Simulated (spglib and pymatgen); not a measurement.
Space group P6/mmm (No. 191); a = 4.251 Å, b = 4.251 Å, c = 4.339 Å, α = 90.00°, β = 90.00°, γ = 120.00°

```
atom  site  symmetry       x       y       z
----  ----  --------  ------  ------  ------
Ce      1a     6/mmm  0.0000  0.0000  0.0000
Ga      2d      -6m2  0.3333  0.6667  0.5000
```

In a 2×2×2 supercell of the conventional cell, repeated periodically, the Ce atom at (0.0000, 0.0000, 0.0000) of the first cell is replaced by Sc; no atom relaxes.

Problem. Give the symmetry of the changed crystal and its independent sites.

Solution. Hexagonal, point group 6/mmm (order 24, from 24), Pearson symbol hP24. Sites in one of the equivalent settings:

Space group P6/mmm (No. 191); a = 8.501 Å, b = 8.501 Å, c = 8.678 Å, α = 90.00°, β = 90.00°, γ = 120.00°

```
atom  site  symmetry       x       y       z
----  ----  --------  ------  ------  ------
Sc      1a     6/mmm  0.0000  0.0000  0.0000
Ce      1b     6/mmm  0.0000  0.0000  0.5000
Ce      3f       mmm  0.0000  0.5000  0.0000
Ce      3g       mmm  0.5000  0.5000  0.5000
Ga     12o       .m.  0.1667  0.3333  0.2500
Ga      4h       3m.  0.3333  0.6667  0.2500
```

Coordinates from mp-2209 of the Materials Project (computed, not measured). Worked out with spglib and pymatgen to 0.01 Å.
